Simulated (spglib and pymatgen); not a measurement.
# Hf₃Zn₃N structure problem

Hf$_{3}$Zn$_{3}$N: cubic, a = 11.9208 Å, b = 11.9208 Å, c = 11.9208 Å, α = 90.00°, β = 90.00°, γ = 90.00°.

### Question
Compute d for (-1 1 0) and (1 2 -1) and their interplanar angle.

### Answer
d(-1 1 0) = 8.429 Å, d(1 2 -1) = 4.867 Å, angle between normals 73.2°; both lie in the zone [-1 -1 -3].

### Question
Compute d for (221) and (0 1 -1) and their interplanar angle.

### Answer
d(221) = 3.974 Å, d(0 1 -1) = 8.429 Å, angle between normals 76.4°; both lie in the zone [-3 2 2].

### Question
Compute d for (211) and (-2 2 3) and their interplanar angle.

### Answer
d(211) = 4.867 Å, d(-2 2 3) = 2.891 Å, angle between normals 84.3°; both lie in the zone [1 -8 6].

Coordinates from mp-722913 of the Materials Project (computed, not measured). Analysis: spglib and pymatgen, 0.01 Å.
